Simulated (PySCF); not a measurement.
Gas-phase reaction: Si2H6 + N2H2 ⇌ H3SiNH2 + HSiNH2

Computed with PySCF and rigid-rotor harmonic-oscillator thermochemistry at 1 bar. † marks an energy on the PBE0/def2-TZVP geometry and frequencies; other levels use their own. MP2 and CCSD(T) freeze the core. 6-31G* has spherical d functions here. All species are closed-shell singlets. B3LYP is the form with VWN-RPA correlation. H3SiNH2, HSiNH2: computed as isolated molecules; such fragments, hydroxides, amides, oligomers or adducts are transient or little studied in the gas. MP2 isn't extrapolated to the basis-set limit; its ΔH°(298 K) is -187.2 kJ in def2-SVP and -224.0 kJ in def2-TZVPP. CCSD(T) isn't extrapolated to the basis-set limit; its ΔH°(298 K) is -167.2 kJ in def2-SVP and -202.5 kJ in def2-TZVPP. The harmonic model lacks anharmonicity and excited electronic states, which grow with temperature; levels with a mode under 35 cm⁻¹ are left out. Internal rotation in Si2H6, H3SiNH2, HSiNH2 is treated as a harmonic vibration of one conformer, which makes the entropy rough.

```tsv
level	ΔE electronic, kJ	ΔH°(298 K), kJ	ΔS°(298 K), J/K	ΔG°(1000 K), kJ
B3LYP/6-31G*	-185	-170	16	-186
CCSD(T)/def2-SVP†	-183	-167	18	-185
HF/6-31G*	-189	-175	19	-195
MP2/def2-TZVPP†	-240	-224	18	-242
PBE0/def2-TZVP	-212	-196	18	-214
r2SCAN/def2-TZVP†	-214	-198	18	-215
ωB97M-V/def2-TZVP†	-233	-217	18	-235
```
ΔH° is lowest at MP2/def2-TZVPP† and highest at CCSD(T)/def2-SVP†. No reference value is set beside these.
